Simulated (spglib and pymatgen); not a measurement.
```
CaZnF4
1.0
   -2.63028     2.63028     5.49880
    2.63028    -2.63028     5.49880
    2.63028     2.63028    -5.49880
Ca Zn F
2 2 8
Direct
  0.75000   0.25000   0.50000
  0.00000   0.00000   0.00000
  0.25000   0.75000   0.50000
  0.50000   0.50000   0.00000
  0.33978   0.91969   0.93869
  0.66969   0.23100   0.07991
  0.98100   0.40109   0.06131
  0.15109   0.58978   0.92009
  0.41022   0.33031   0.56131
  0.08031   0.01900   0.42009
  0.76900   0.84891   0.43869
  0.59891   0.66022   0.57991
```

Q: Give the reciprocal lattice vectors (with 2π) and the volume of the Brillouin zone.

A: rows in 1/Å:
```
0.0000  1.1944  0.5713
1.1944  0.0000  0.5713
1.1944  1.1944  0.0000
```

Zone volume 1.630 Å⁻³.

Q: Reduce the Γ-centred 6×6×6 Monkhorst–Pack mesh by symmetry and time reversal: how many points are left?

A: 36 of 216.

Structure: Materials Project mp-5104, relaxed with DFT. By spglib and pymatgen, symprec 0.01 Å.
